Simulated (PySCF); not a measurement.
Gas-phase reaction: 3 BF + Cl2 = BF3 + 2 BCl

Method: PySCF energies plus ideal-gas RRHO corrections (1 bar). 'Table' is the NASA 1993 thermochemical table (part measured, part estimated). After a fit of one offset per element over all species, the range-separated, M06-2X, PBE0/def2-QZVP and CCSD(T)/def2-TZVPP enthalpies, where run, lie to one side of the table for BCl (+35 kJ/mol): a fault of the table's entry, another state or a shared error of the levels is possible; this was not checked at source. † marks an energy on the PBE0/def2-TZVP geometry and frequencies; other levels use their own. 6-31G* has spherical d functions here. All species are closed-shell singlets. B3LYP is the form with VWN-RPA correlation. For this reaction the table lies outside the span of B3LYP, CCSD(T), M06-2X, MP2, PBE0, r2SCAN, ωB97M-V, ωB97X-V in their largest bases here; which side is off was not settled. The harmonic model lacks anharmonicity and excited electronic states, which grow with temperature; levels with a mode under 35 cm⁻¹ are left out. The table's entry may be an old estimate for BF, BCl (not checked at source).

ΔH° and ΔS° at 298 K: table -505 kJ, -144 J/K; B3LYP/def2-TZVP† -443 kJ, -143 J/K; BLYP/def2-TZVP† -425 kJ, -143 J/K; HF/6-31G* -487 kJ, -144 J/K; HF/def2-TZVP† -442 kJ, -143 J/K; M06-2X/def2-TZVP† -461 kJ, -143 J/K.

With the heat capacities included, give log10 K at 600, 800, 1200, 1400, 2500 K for each.


```
T (K)  table  B3LYP/def2-TZVP†  BLYP/def2-TZVP†  HF/6-31G*  HF/def2-TZVP†  M06-2X/def2-TZVP†
-----  -----  ----------------  ---------------  ---------  -------------  -----------------
600     36.4              31.1             29.5       34.8           31.0               32.6
800     25.4              21.4             20.2       24.2           21.3               22.6
1200    14.5              11.8             11.0       13.6           11.8               12.6
1400    11.3               9.1              8.4       10.6            9.0                9.8
2500     3.2               1.9              1.6        2.7            1.9                2.3
```
Ten kJ in ΔG° is worth 0.87 decades in K at 600 K and 0.21 at 2500 K. Holding ΔH° and ΔS° at their 298 K values would give 3.1 (table), 1.8 (B3LYP/def2-TZVP†), 1.4 (BLYP/def2-TZVP†) at 2500 K.
